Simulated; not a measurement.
The compound is NbTe2 (P-3m1).

```
Nb Te
1.0
    -2.63077    0.00000   -2.63077
     2.63077   -2.63077    0.00000
    -4.12705   -4.12705    4.12705
Nb Te
1 2
Direct
  0.00000 0.00000 0.00000
  0.66667 0.33333 0.74563
  0.33333 0.66667 0.25437
```

The cell and positions are those that the Materials Project relaxed with its own functionals (PBE, PBE+U or r2SCAN), kept fixed. The program's search for lower electronic states was switched off, so nothing shows that the state found is the lowest. Spin-orbit coupling is left out unless a run names it. PAW set soft_2, made with PBE.

A constrained-RPA run (non-magnetic LDA; Nb t2g + anion p, bands v7 to c2, 6×6×2 mesh, medium accuracy) builds 9 functions on bands 7.2 eV wide, with 13.0 electrons in the window. The bare on-site interaction is 11.7 eV and the bare J 0.45 eV.

What U and J survive the screening?

On the Nb t2g shell, U = 3.02 eV (26 % of the bare value), U′ = 2.32 eV, J = 0.33 eV.

The parent state is non-magnetic and the interaction static (zero frequency); U depends on the window and the orbitals, so it belongs to this model alone. A window that holds the anion p bands defines a model with explicit ligands; its U belongs to that model and is not the U of DFT+U.

The run (SCF and constrained RPA, LDA, NbTe2, 3 atoms, k-mesh 12×12×4, cutoff 420 eV, screening k-mesh 6×6×2) took 15 min on 4 threads of Arm Neoverse V1, shared host.

[Paths, hosts, dates, memory and timing lines, banners, echoed tables and standing remarks are left out of the program output.]

[Logs are printed without paths, hosts, clocks, repeated set-up lines and the standing remarks that a program may print on its own settings, such as how far it seeks lower states.]

[Runs of the session that timed out or met a known fault of the program may be left out.]

[Hosts, paths, dates, database ids (printed as entryN), source tags and the programs' standing remarks are cut or masked in the printed files.]
